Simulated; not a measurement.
**Whose spectrum is this?**

Method: r2SCAN, independent particles, without spin-orbit coupling, line width 0.1 eV (Gaussian); metals get a typed carrier damping. The response is along the first axis of the cell.

```tsv
E (eV)	Im ε
0.50	34.86
1.00	9.14
1.50	7.68
2.00	5.97
2.50	9.99
3.00	14.48
3.50	15.92
4.00	13.49
4.50	11.77
5.00	13.65
5.50	21.36
6.00	16.75
6.50	8.25
7.00	5.24
7.50	3.85
8.00	3.28
```

Which of these systems gave the spectrum?
A. NbAs (I4_1md)
B. Ta (Im-3m)
C. RbSiI3 (R3m)

B. Ta (Im-3m): a metal, with a Drude term, main peak of the conductivity above 1 eV at 5.67 eV. The others: NbAs (I4_1md), a metal, with a Drude term, main peak of the conductivity above 1 eV at 6.91 eV; RbSiI3 (R3m), least direct gap 0.92 eV, ε∞ = 5.67 along the first axis, strongest peak along the first axis at 7.13 eV.

Cells made by substitution are models, which may or may not match a known phase.

Measured cost of this study's runs, whether or not they are used above, on shared hosts:

| run | level | formula | atoms | k-mesh | cutoff | dense mesh | hardware | wall time |
| --- | --- | --- | --- | --- | --- | --- | --- | --- |
| SCF and bands | PBE | Ta | 1 | 9×9×9 | 420 eV | – | 4 threads of Arm Neoverse V2 | 0.47 s |
| SCF and optical response | r2SCAN | Ta | 1 | 12×12×12 | 500 eV | 14×14×14 | 4 threads of Arm Neoverse V2 | 7.8 s |
| SCF and bands | PBE | NbAs | 4 | 9×9×9 | 420 eV | – | 4 threads of Intel Xeon 6975P-C (Granite Rapids) | 3.3 s |
| SCF and optical response | r2SCAN | NbAs | 4 | 12×12×12 | 500 eV | 14×14×14 | 4 threads of Intel Xeon 6975P-C (Granite Rapids) | 8.8 min |
| cell relaxation | PBE | RbSiI3 | 5 | 4×4×4 | 420 eV | – | 2 threads of Arm Neoverse V1 | 60 s |
| SCF and bands | PBE | RbSiI3 | 5 | 4×4×4 | 420 eV | – | 2 threads of Arm Neoverse V1 | 23 s |
| SCF and optical response | r2SCAN | RbSiI3 | 5 | 4×4×4 | 500 eV | 4×4×4 | 2 threads of Arm Neoverse V1 | 5.9 min |

[Logs are printed without paths, hosts, clocks, repeated set-up lines and the standing remarks that a program may print on its own settings, such as how far it seeks lower states.]
